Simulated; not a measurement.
# SiRh in Fm-3m

Space group Fm-3m (No. 225); a = b = c = 4.922 Å, α = β = γ = 90.00°

```tsv
atom	site	symmetry	x	y	z
Si	4a	m-3m	0.0000	0.0000	0.0000
Rh	4b	m-3m	0.5000	0.5000	0.5000
```

All Rh atoms are moved by 0.15 Å along [100], the rest is kept.

What space group results, and how do the sites split?

Tetragonal, point group 4mm (order 8, from 48), Pearson symbol tI4. (No energy is implied.) Sites in one of the equivalent settings:

Space group I4mm (No. 107); a = 3.481 Å, b = 3.481 Å, c = 4.922 Å, α = 90.00°, β = 90.00°, γ = 90.00°

| atom | site | symmetry | x | y | z |
|---|---|---|---|---|---|
| Si | 2a | 4mm | 0.0000 | 0.0000 | 0.0000 |
| Rh | 2a | 4mm | 0.0000 | 0.0000 | 0.5305 |

Cell and atoms are relaxed ones (PBE, not spin-polarised, no dispersion term). The cell is a decorated prototype, which may or may not be a known phase. Worked out with spglib and pymatgen to 0.01 Å.
